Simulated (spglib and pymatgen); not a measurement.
**Gd$_{3}$Pd$_{2}$: a form to analyse**

Space group P4/mbm (No. 127); a = b = 7.8057 Å, c = 4.0218 Å, α = β = γ = 90.00°

```json
[
 {"atom": "Gd", "site": "4h", "symmetry": "m.2m", "x": "0.3352", "y": "0.1648", "z": "0.5000"},
 {"atom": "Gd", "site": "2a", "symmetry": "4/m..", "x": "0.0000", "y": "0.0000", "z": "0.0000"},
 {"atom": "Pd", "site": "4g", "symmetry": "m.2m", "x": "0.1318", "y": "0.3682", "z": "0.0000"}
]
```

**Question.** Which reflections appear in the electron diffraction pattern down [211]?

**Answer.** one of each Friedel pair, out to 0.99 1/Å (kinematic intensities, thin crystal, no double diffraction; above 0.5 % of the strongest):

```
hkl      g (1/Å)  d (Å)  I (%)
-------  -------  -----  -----
1 -2 0     0.286  3.491     14
1 -1 -1    0.308  3.250     40
1 -3 1     0.475  2.104     18
2 -3 -1    0.525  1.906     24
2 -4 0     0.573  1.745     52
2 -2 -2    0.615  1.625     36
1 -4 2     0.725  1.378     19
2 -5 1     0.733  1.364    100
1 1 -3     0.768  1.303    6.6
3 -5 -1    0.787  1.270    3.4
2 -1 -3    0.799  1.251     70
3 -6 0     0.859  1.164    7.3
3 -3 -3    0.923  1.083     28
1 -5 3     0.992  1.009     24
```

Coordinates from mp-22077 of the Materials Project (computed, not measured). Analysis: spglib and pymatgen, 0.01 Å.
